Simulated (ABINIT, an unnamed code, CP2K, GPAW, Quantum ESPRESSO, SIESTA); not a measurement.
One structure in several programs: Li2MgZrO4 (P1, 8 atoms in the cell)

Self-consistent single point, at a second geometry (lattice scaled by 0.98). First geometry:

```
CELL_PARAMETERS angstrom
     -2.13118     2.13118     4.52144
      2.13118    -2.13118     4.52144
      2.13118     2.13118    -4.52144
ATOMIC_POSITIONS crystal
  Li 0.51007 0.49633 0.00461
  Li 0.73799 0.24347 0.48966
  Mg 0.25383 0.74174 0.49903
  Zr 0.99986 0.99779 0.00690
  O  0.76415 0.77397 0.99969
  O  0.22434 0.22366 0.99029
  O  0.01402 0.52385 0.49907
  O  0.49574 0.99919 0.51075
```

Shared settings, as the unnamed code writes them: kpoints.mp_grid.grid = 4 4 5; scf.occupations.method = fermi_dirac; scf.occupations.width = 0.05 eV. Potentials and cutoffs stand in the table.

| code | model | ΔF from the first geometry (meV/atom) | pressure (GPa) | largest force (eV/Å) | gap on the mesh (eV) | cutoff |
|---|---|---|---|---|---|---|
| CP2K | LDA (Pade form), GPW, DZVP-MOLOPT-SR-GTH basis, GTH-PADE potentials (GTH_POTENTIALS) | -18.5 | 0.19 | 1.007 | 3.180 | grid 1000 Ry |
| Quantum ESPRESSO | LDA (PZ), GBRV 1.5 ultrasoft (LDA) pseudopotentials | -20.8 | -0.57 | 0.988 | 3.217 | 40 Ry |
| ABINIT | LDA (PW92), norm-conserving pseudopotentials (PseudoDojo nc-sr-04 LDA standard) | -22.7 | -1.08 | 0.985 | 3.216 | 42 Ha |
| unnamed code | LDA (PW92), PAW files made with PBE | -22.2 | -1.42 | 0.979 | 3.220 | default |
| SIESTA | LDA PW92, numerical atomic orbitals DZP, PseudoDojo LDA standard norm-conserving potentials (rewritten from UPF to PSML) | -18.3 | 0.61 | 1.093 | 3.032 | grid 400 Ry |
| GPAW | LDA (Perdew-Wang 92), GPAW PAW datasets LDA (gpaw-data 1.0.1) | -23.7 | – | 0.937 | 3.189 | 950 eV |

For the unnamed code (by 0.5 GPa) the energy change implies a higher mean pressure, against the two pressures, than for the other programs: a sign of finite-basis (Pulay) stress.

Size of the force on each atom (eV/Å): Sizes of forces hide their directions.

```csv
code,Li1,Li2,Mg3,Zr4,O5,O6,O7,O8
CP2K,0.146,0.210,0.413,1.007,0.457,0.449,0.753,0.410
Quantum ESPRESSO,0.139,0.194,0.368,0.988,0.536,0.532,0.627,0.463
ABINIT,0.136,0.197,0.367,0.985,0.506,0.511,0.620,0.468
unnamed code,0.135,0.195,0.363,0.979,0.508,0.515,0.618,0.465
SIESTA,0.153,0.193,0.423,1.093,0.959,0.792,0.609,0.504
GPAW,0.162,0.191,0.368,0.937,0.334,0.381,0.642,0.490
```

A dash marks a value that a program does not give, or that is left out as unsure.

Gaps are read on the mesh.

The spread over the programs that give each value: ΔF from the first geometry within 5.4 meV/atom; pressure within 2.03 GPa; largest force within 0.156 eV/Å; gap on the mesh within 0.188 eV.

CP2K and SIESTA use small atom-centred bases, whose incompleteness enters pressures, forces and empty levels differently from a plane-wave cutoff. The unnamed code's pressure is given at a fixed set of plane waves, as the other plane-wave codes print theirs; with its correction for the finite basis it is -0.91 GPa (the shift of 0.51 GPa shows how far the cutoff is from converged). The pressure of GPAW is left out: its cutoff lies under the one at which its stress was checked. The same LDA comes in different parametrisations, which differ slightly. In the pressure, CP2K (by 1.27) and SIESTA (by 1.69) lie more than 1 GPa from the median of the plane-wave programs. In the gap, SIESTA (by 0.184) lies more than 0.12 eV from the median of the plane-wave programs. In the force vectors, CP2K (by 0.137), SIESTA (by 0.483) and GPAW (by 0.249) lie more than 0.08 eV/Å from the median of the plane-wave programs.

The starting cell comes from a database of computed structures (which also holds hypothetical and non-ambient phases and stackings), without a prior relaxation at this level. Its atoms were displaced at random from the sites of space group no. 119. For this run, on top of that: lattice scaled by 0.98.

Keys are those of the unnamed code.
